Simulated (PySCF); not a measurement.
A structure optimised at PBE0-D3(BJ)/def2-SVP, used in a PySCF frequency run:

```
C
C 1 1.3604
H 2 1.0935 1 128.02
C 1 1.4853 2 132.13 3 0.00
H 4 1.0992 1 112.43 2 0.00
H 4 1.1031 5 108.93 1 -122.32
H 4 1.1031 5 108.93 6 -115.36
C 1 1.5258 2 101.17 3 180.00
H 8 1.1039 1 114.71 2 116.90
H 8 1.1039 9 108.21 1 -129.49
B 2 1.5513 3 143.97 1 180.00
O 11 1.3493 2 138.23 3 0.00
H 12 0.9630 11 112.48 2 0.00
```
Charge 0, spin multiplicity 1.

Problem. Write its SMILES, formula and point group.

Solution. CC1=CB(O)C1, C₄H₇BO, Cs

Problem. What are its rotational constants (standard atomic weights)?

Solution. 10.812, 2.2546, 1.9104 GHz
